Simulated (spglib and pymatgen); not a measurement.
```cif
data_O12Pr4Sc4
_chemical_formula_sum 'Pr4 Sc4 O12'
_space_group_name_H-M_alt 'Pnma'
_space_group_IT_number 62
_space_group_name_Hall '-P 2ac 2n'
_cell_length_a 5.82086
_cell_length_b 8.06007
_cell_length_c 5.61769
_cell_angle_alpha 90.000
_cell_angle_beta 90.000
_cell_angle_gamma 90.000
loop_
_atom_site_label
_atom_site_type_symbol
_atom_site_symmetry_multiplicity
_atom_site_Wyckoff_symbol
_atom_site_fract_x
_atom_site_fract_y
_atom_site_fract_z
_atom_site_occupancy
Pr1 Pr 4 c 0.44586 0.25000 0.48541 1
Sc1 Sc 4 b 0.00000 0.00000 0.50000 1
O1 O 8 d 0.20157 0.05566 0.20067 1
O2 O 4 c 0.03778 0.25000 0.60512 1
```

Task: How many optical modes are there at Γ, of which symmetry, and which show in IR and Raman spectra?

Result: Point group mmm, 20 atoms in the primitive cell, 60 modes. Γ = 7Ag + 5B1g + 7B2g + 5B3g + 8Au + 10B1u + 8B2u + 10B3u. Acoustic: B1u + B2u + B3u. IR active: 9B1u + 7B2u + 9B3u. Raman active: 7Ag + 5B1g + 7B2g + 5B3g. Silent: 8Au. (Labels as in phonopy's character tables, standard setting.)

Task: Can this crystal be polar, piezoelectric or chiral, and how many independent tensor components has it?

Result: 
- Point group: mmm
- Centre of inversion: yes
- Chiral (Sohncke) group: no
- Spontaneous polarisation: forbidden
- Dielectric tensor: 3 independent; non-zero ε11, ε22, ε33
- Piezoelectric tensor: all zero
- Elastic tensor: 9 independent; non-zero C11, C12, C13, C22, C23, C33, C44, C55, C66

(Cartesian frame: a along x, b in the xy plane; Voigt indices.)

Coordinates from mp-559756 of the Materials Project (computed, not measured). By spglib and pymatgen, symprec 0.01 Å.
